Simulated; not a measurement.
A self-consistent single point of Pt (P6_3/mmc, 4 atoms in the cell) with the unnamed code

Method: PBE (plane waves, PAW; the unnamed code).

Input:

Input for the unnamed code:
```yaml
crystal:
  lattice:
    - [2.78571100, 0.00000000, 0.00000000]
    - [-1.39285500, 2.41249600, 0.00000000]
    - [0.00000000, 0.00000000, 8.96304300]
  atoms:
    - { symbol: Pt, position: [0.00000000, 0.00000000, 0.00000000] }
    - { symbol: Pt, position: [0.00000000, 0.00000000, 0.50000000] }
    - { symbol: Pt, position: [0.33333300, 0.66666700, 0.25000000] }
    - { symbol: Pt, position: [0.66666700, 0.33333300, 0.75000000] }
basis:
  ecutwfc: 420.0
kpoints:
  mp_grid: { grid: [18, 18, 5] }
hamiltonian:
  xc: pbe
  pseudopotentials: { kind: paw }
scf:
  occupations: { method: fermi_dirac, width: 0.136 }
output:
  forces: true
  eigenvalues: true
  stress: true
```

Output (repeated stretches shortened):

```
WARN the atoms were moved onto the symmetric positions of the space group found under crystal.symmetry.tolerance 1.0e-5 (fractional …
WARN dft: RAYON_NUM_THREADS=1 ignored (pool sized by the plan → 1); use --threads N
Pseudopotentials: kind: paw
Pseudopotential: Pt, paw, valence charge 18
Crystal: 4 atoms, lattice volume = 60.236 Å³
Basis set: ecut = 420 eV, 1193 PW (Γ), exchange–correlation on 40×40×120 points (8 copies of the dense FFT grid, shifted against one another)
Bands: 44, of which v1, the nominal top of the filled ones, is band 36 counted from 1 (35 counted from 0)
Symmetry: 24 space group operations
Space group: P63/mmc (ITA 194), of the structure as read, at distance tolerance 3.9e-5 Å
k-points: 111 of 1620
Initial density: superposition of atomic densities (neutral atoms: chi_scale 0, normalization atom), corrected by the library's trained network
Initial wavefunctions: pseudopotential atomic-orbital guess
Eigensolver: davidson
Functional: x = pbe(κ = 0.804, μ = 0.2195149727645171), c = pbe(β = 0.06672455060314922)
SCF iter   1: F=—  HF=-50092.029763 eV  |F-HF|=—  |Δ(HF+E_count)|=         —  Δρ=5.40e-3  dr2=1.07e-2  ethr=1.77e-3  ⟨swp⟩=5.8  Hψ=17048  notcnv=0  defer=26
all-band conjugate gradients solve this SCF's bands
preconditioner: auto → Kerker (q_TF=auto, 2.811 Å⁻¹)
SCF iter   2: F=—  HF=-50092.033691 eV  |F-HF|=—  |Δ(HF+E_count)|=   3.93e-3  Δρ=2.92e-3  dr2=3.17e-3  ethr=1.48e-5  ⟨swp⟩=1.9  Hψ=6965  notcnv=0  defer=25
SCF iter   3: F=—  HF=-50092.034592 eV  |F-HF|=—  |Δ(HF+E_count)|=   9.01e-4  Δρ=3.10e-4  dr2=6.17e-5  ethr=4.40e-6  ⟨swp⟩=1.5  Hψ=5662  notcnv=0  defer=25
SCF iter   4: F=—  HF=-50092.034573 eV  |F-HF|=—  |Δ(HF+E_count)|=   1.91e-5  Δρ=7.89e-5  dr2=8.06e-6  ethr=8.57e-8  ⟨swp⟩=2.1  Hψ=6710  notcnv=0  defer=25
SCF iter   5: F=—  HF=-50092.034572 eV  |F-HF|=—  |Δ(HF+E_count)|=   8.95e-7  Δρ=2.35e-5  dr2=3.52e-7  ethr=1.12e-8  ⟨swp⟩=1.0  Hψ=4795  notcnv=0  defer=25
SCF iter   6: F=-50092.034572 eV  HF=-50092.034572 eV  |F-HF|=3.41e-9  |Δ(HF+E_count)|=  8.37e-10  Δρ=4.19e-6  dr2=9.62e-9  ethr=1.39e-10  ⟨swp⟩=7.0  Hψ=17744  notcnv=0
SCF 1 converged in 6 iterations: F = -50092.034572 eV  dr2 = 9.62e-9
SCF converged after 6 iterations
Free energy (F): -50092.034572 eV
Harris-Foulkes:  -50092.034572 eV  (|F-HF|=3.41e-9)
Internal energy: -50091.646673 eV  (E = F + TS)
E sigma→0 (E₀):  -50091.840622 eV
Entropy (-TS):   -0.387900 eV (-96.975 meV/atom)
Fermi energy:    23.473255 eV
--- Per-component energies (eV) ---
  E_band       = -509.611146
  E_kinetic    = 2554.302168
  E_local      = -5839.317446  (includes V_loc(G=0)·N_el)
  E_nonlocal   = 799.545822
  E_hartree    = 2171.755433
  E_xc         = -1048.727893
  E_vxc        = -1213.570306  (∫ρ·V_xc dr)
  E_paw        = -37816.216510  (= ΣΔE_a)
  E_vpaw       = -1154.078055  (= ΣTr[D̂ρ^β])
  E_aug_tail   = 0.000780  (compensation charges beyond the density's cutoff)
  E_ewald      = -10912.989027
  E_smearing   = -0.387900  (= −TS)
  E_closure    = -0.000000  (closes the sum)
  Σ components = -50092.034572   (vs F -50092.034572, Δ=0.00e0)
--- Forces (eV/Å), atoms counted from 1 ---
  atom   1  Pt     0.00000000     0.00000000     0.00000000
   [... zero for the other atoms too ...]
  max |Σ_I F_I| component: 1.85e-17 eV/Å
--- Stress (GPa, compression-positive) ---
       10.008122       0.000000      -0.000000
        0.000000      10.008122      -0.000000
       -0.000000      -0.000000      16.089751
  P = ⅓ Tr σ = 12.0353 GPa (120.353 kbar)
  The stress holds the Pulay correction. Without it, at fixed plane waves, as pw.x and ABINIT print it: P = 11.9570 GPa
--- Band table (eV; the first three rows and the last of 111) ---
  k-point 0: bands = ["-75.0558", "-75.0485", "-75.0110", "-75.0037", "-29.5421", "-29.3239", "-29.2668", "-29.1219", "-29.1219", "-29.0947", "-29.0947", "-29.0694", "-29.0694", "-29.0419", "-29.0419", "-29.0418", "13.2005", "15.3080", "15.3185", [...]
  k-point 1: bands = ["-75.0552", "-75.0493", "-75.0102", "-75.0043", "-29.5304", "-29.3770", "-29.2131", "-29.1202", "-29.1202", "-29.0993", "-29.0993", "-29.0647", "-29.0647", "-29.0542", "-29.0437", "-29.0437", "13.3050", "14.6942", "15.7973", [...]
  k-point 2: bands = ["-75.0535", "-75.0513", "-75.0082", "-75.0060", "-29.4962", "-29.4430", "-29.1453", "-29.1152", "-29.1152", "-29.1076", "-29.1076", "-29.0901", "-29.0563", "-29.0563", "-29.0488", "-29.0488", "13.6107", "14.0920", "16.0512", [...]
  k-point 110: bands = ["-75.0252", "-75.0252", "-74.9876", "-74.9876", "-29.4152", "-29.4152", "-29.4071", "-29.3804", "-29.3322", "-29.3322", "-29.3018", "-29.3018", "-29.1817", "-29.1817", "-29.1727", "-29.1453", "17.4855", "17.4855", "17.8421", [...]
```

The run converged in 6 iterations.

The starting cell was generated: these elements placed on a structure prototype, without a prior relaxation; it need not be a known phase or ordering of this composition. Spin-orbit coupling is off. Spin polarisation is off. With a pressure of about 12 GPa the cell is away from its equilibrium volume at this level. The unnamed code's pressure includes its estimate of the finite-basis (Pulay) stress.
